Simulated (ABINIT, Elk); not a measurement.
An Elk input for a self-consistent single point of CaZn (P1, 2 atoms in the cell) (DFT, PBEsol, all-electron FP-LAPW, Elk's shipped species files, default APW+lo basis):

```
tasks
  0

xctype
  22

rgkmax
  7.0

stype
  0

swidth
  0.00734986

avec
    3.6279154054    2.0945779359    7.9578483601
   -3.6279154054    2.0945779359    7.9578483601
    0.0000000000   -4.1891558718    7.9578483601

sppath
  'species/'

atoms
  2   : nspecies
  'Ca.in'   : spfname
  1   : natoms; atposl, bfcmt below
  -0.0035710000  -0.0025350000  -0.0057740000    0.0 0.0 0.0
  'Zn.in'   : spfname
  1   : natoms; atposl, bfcmt below
  0.5035710000  0.5025350000  0.5057740000    0.0 0.0 0.0

ngridk
  7 7 7
```

Question: Translate this input to ABINIT.

Answer: One input that does it (others would too):

```
# CaZn, JTH v2.0 PBE PAW
pp_dirpath "./"
pseudos "Ca.GGA_PBE-JTH.xml, Zn.GGA_PBE-JTH.xml"
acell 4.7589591218 4.7589591218 4.7589592474 Angstrom
rprim
         0.4034096429    0.2329087037    0.8848808935
        -0.4034096429    0.2329087037    0.8848808935
         0.0000000000   -0.4658173951    0.8848808702
natom 2
ntypat 2
znucl 20 30
typat 1 2
xred
         0.9964290000    0.9974650000    0.9942260000
         0.5035710000    0.5025350000    0.5057740000
ecut 816 eV
pawecutdg 1633 eV
pawxcdev 0
ixc -116133
occopt 7
tsmear 0.00734986
nband 16
kptopt 1
ngkpt 7 7 7
nshiftk 1
shiftk 0 0 0
nstep 100
tolvrs 1.0e-10
prtwf 0
prtden 0
enunit 1
```

Basis, cutoffs, solver keys and any potentials are the target program's own. This input uses DFT, PBEsol, plane waves, PAW (JTH v2.0 PBE PAW, files made for PBE).

The starting cell comes from a database of computed structures (which also holds hypothetical and non-ambient phases and stackings), without a prior relaxation at this level. Its atoms were displaced at random from the sites of space group no. 166. For this run, on top of that: lattice scaled by 0.98.
